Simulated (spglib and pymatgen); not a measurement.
**TbMgTl in P-62m**

Space group P-62m (No. 189); a = b = 7.529 Å, c = 4.640 Å, α = β = 90.00°, γ = 120.00°

```json
[
 {"atom": "Tb", "site": "3f", "symmetry": "m2m", "x": "0.0000", "y": "0.5710", "z": "0.0000"},
 {"atom": "Mg", "site": "3g", "symmetry": "m2m", "x": "0.7572", "y": "0.7572", "z": "0.5000"},
 {"atom": "Tl", "site": "2d", "symmetry": "-6..", "x": "0.3333", "y": "0.6667", "z": "0.5000"},
 {"atom": "Tl", "site": "1a", "symmetry": "-62m", "x": "0.0000", "y": "0.0000", "z": "0.0000"}
]
```

Task: Do the factor-group analysis of the Γ-point phonons.

Result: Point group -6m2, 9 atoms in the primitive cell, 27 modes. Γ = 2A1' + 2A2' + 7E' + A1'' + 4A2'' + 2E''. Acoustic: E' + A2''. IR active: 6E' + 3A2''. Raman active: 2A1' + 6E' + 2E''. Silent: 2A2' + A1''. (Labels as in phonopy's character tables, standard setting.)

The structure is the DFT-relaxed one (GGA, GGA+U or r2SCAN) of Materials Project entry mp-1206540. By spglib and pymatgen, symprec 0.01 Å.
